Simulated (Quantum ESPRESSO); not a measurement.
KRb2AsF6, space group Fm-3m (No. 225):

```xyz
10
Lattice="0.0000 4.6213 4.6213 4.6213 0.0000 4.6213 4.6213 4.6213 0.0000" Properties=species:S:1:pos:R:3 pbc="T T T"
K      4.6213     4.6213     4.6213
Rb     6.9320     6.9320     6.9320
Rb     2.3107     2.3107     2.3107
As     0.0000     0.0000     0.0000
F      2.0729     4.6213     4.6213
F      7.1698     4.6213     4.6213
F      4.6213     2.0729     4.6213
F      4.6213     7.1698     4.6213
F      4.6213     4.6213     2.0729
F      4.6213     4.6213     7.1698
```
The geometry is a computed Materials Project entry, not a measured one. It is KRb2AsF6 in Fm-3m; whether this form has been observed was not checked. Stability against distortions was not tested.

```json
[
 {"site": "K", "Wyckoff letter": "b", "site symmetry": "m-3m"},
 {"site": "Rb", "Wyckoff letter": "c", "site symmetry": "-43m"},
 {"site": "As", "Wyckoff letter": "a", "site symmetry": "m-3m"},
 {"site": "F", "Wyckoff letter": "e", "site symmetry": "4mm"}
]
```

Cores are frozen. Against all-electron runs on small test molecules, this scheme's |Vzz| missed by −6 to +4 % (−29 % in KF) on F.

### Question
Where does symmetry force the field gradient to vanish or to be axial, and what does the PAW reconstruction of the field gradient on a scalar-relativistic PBE ground state (a modified build of Quantum ESPRESSO, JTH datasets) give?

### Answer
```tsv
site	by symmetry	Vzz (a.u.)	η_Q
K	vanishes (cubic site)	0	–
Rb	vanishes (cubic site)	0	–
As	vanishes (cubic site)	0	–
F	axial, η = 0 (an axis of order 3 or more)	0.705	0.00
```
